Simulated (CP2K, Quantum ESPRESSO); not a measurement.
A Quantum ESPRESSO input for a self-consistent single point of a (100) slab of Si (cut from a parent of space group no. 227; 4 atoms in the cell) (DFT, LDA (PW92), plane waves, PseudoDojo standard norm-conserving (LDA) pseudopotentials):

```fortran
&control
    calculation = 'scf',
    prefix = 'run',
    outdir = './tmp',
    pseudo_dir = './',
    tprnfor = .true.,
    tstress = .true.,
/
&system
    ibrav = 0,
    nat = 4,
    ntyp = 1,
    ecutwfc = 35,
    occupations = 'smearing',
    smearing = 'gauss',
    degauss = 0.0073499,
/
&electrons
    conv_thr = 1.0d-10,
    mixing_beta = 0.3,
/
ATOMIC_SPECIES
Si    28.0850  Si.upf
ATOMIC_POSITIONS crystal
Si    0.50305600    0.00259800    0.39039600
Si   -0.00347200    0.50617700    0.60842100
Si    0.49740700    0.49489700    0.53892700
Si    0.00301000   -0.00367100    0.46225700
K_POINTS automatic
8 6 1  0 0 0
CELL_PARAMETERS angstrom
   3.84927700     0.00000000     0.00000000
  -3.84927700     3.84927700     0.00000000
   0.00000000     0.00000000    18.08280000
```

Write the same calculation as an input for CP2K.

This is the input that was run; spellings and numerical settings could be chosen otherwise.

```
&GLOBAL
  PROJECT calc
  RUN_TYPE ENERGY_FORCE
  PRINT_LEVEL LOW
&END GLOBAL
&FORCE_EVAL
  METHOD Quickstep
  STRESS_TENSOR ANALYTICAL
  &DFT
    BASIS_SET_FILE_NAME BASIS_MOLOPT
    POTENTIAL_FILE_NAME GTH_POTENTIALS
    &QS
      METHOD GPW
      EPS_DEFAULT 1E-10
    &END QS
    &MGRID
      CUTOFF 400
      REL_CUTOFF 50
      NGRIDS 4
    &END MGRID
    &SCF
      SCF_GUESS ATOMIC
      EPS_SCF 1E-6
      MAX_SCF 100
      ADDED_MOS 4
      &DIAGONALIZATION
        ALGORITHM STANDARD
      &END DIAGONALIZATION
      &MIXING
        METHOD BROYDEN_MIXING
        ALPHA 0.2
        NBUFFER 8
        BETA 1
      &END MIXING
      &SMEAR ON
        METHOD GAUSSIAN
        SIGMA [eV] 0.1
      &END SMEAR
    &END SCF
    &KPOINTS
      SCHEME MONKHORST-PACK 8 6 1
      GAMMA_CENTERED T
    &END KPOINTS
    &XC
      &XC_FUNCTIONAL PADE
      &END XC_FUNCTIONAL
    &END XC
    &PRINT
      &MO
        EIGENVALUES T
        OCCUPATION_NUMBERS T
        NDIGITS 8
        FILENAME mo
        &EACH
          QS_SCF 0
        &END EACH
        ADD_LAST NUMERIC
      &END MO
      &MULLIKEN OFF
      &END MULLIKEN
    &END PRINT
  &END DFT
  &SUBSYS
    &CELL
      A 3.84927700 0.00000000 0.00000000
      B -3.84927700 3.84927700 0.00000000
      C 0.00000000 0.00000000 18.08280000
      PERIODIC XYZ
    &END CELL
    &COORD
      SCALED
      Si       0.50305600     0.00259800     0.39039600
      Si      -0.00347200     0.50617700     0.60842100
      Si       0.49740700     0.49489700     0.53892700
      Si       0.00301000    -0.00367100     0.46225700
    &END COORD
    &KIND Si
      BASIS_SET DZVP-MOLOPT-SR-GTH-q4
      POTENTIAL GTH-PADE-q4
    &END KIND
  &END SUBSYS
  &PRINT
    &FORCES ON
    &END FORCES
    &STRESS_TENSOR ON
    &END STRESS_TENSOR
  &END PRINT
&END FORCE_EVAL
```

Basis settings and potentials, where a program has them, do not carry over. This input uses DFT LDA (Pade form), GPW, DZVP-MOLOPT-SR-GTH basis, GTH-PADE potentials (GTH_POTENTIALS). LDA parametrisations can differ slightly between programs.

The starting cell comes from a database of computed structures (which also holds hypothetical and non-ambient phases and stackings), without a prior relaxation at this level. The slab is cut from that crystal, and its faces are unrelaxed. Its atoms were displaced at random.
